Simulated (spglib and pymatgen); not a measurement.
Simulated powder pattern, Cu Kα1, λ = 1.54056 Å (kinematic, ideal powder, no thermal factors, no anomalous dispersion; the 14 strongest lines at most, above 1 %, up to 2θ = 90°):

| 2θ (°) | I/Imax (%) |
|---|---|
| 24.20 | 1.0 |
| 28.02 | 100 |
| 40.04 | 77 |
| 49.57 | 27 |
| 57.91 | 13 |
| 65.54 | 35 |
| 72.73 | 26 |
| 86.41 | 8.5 |

Problem. Pick the candidate that matches the pattern.
(A) NdTe, Fm-3m (No. 225), a = b = c = 6.3646 Å, α = β = γ = 90.00°
(B) Nd3Te4, I-43d (No. 220), a = b = c = 9.5590 Å, α = β = γ = 90.00°
(C) MgTe, F-43m (No. 216), a = b = c = 6.4640 Å, α = β = γ = 90.00°

Solution. A, NdTe, Fm-3m (No. 225), a = b = c = 6.3646 Å, α = β = γ = 90.00°

Other candidates: Nd3Te4, DFT-relaxed, Materials Project mp-2204; MgTe, DFT-relaxed, Materials Project mp-13033.

Structure: Materials Project mp-570, relaxed with DFT. (spglib and pymatgen; tolerance 0.01 Å.)
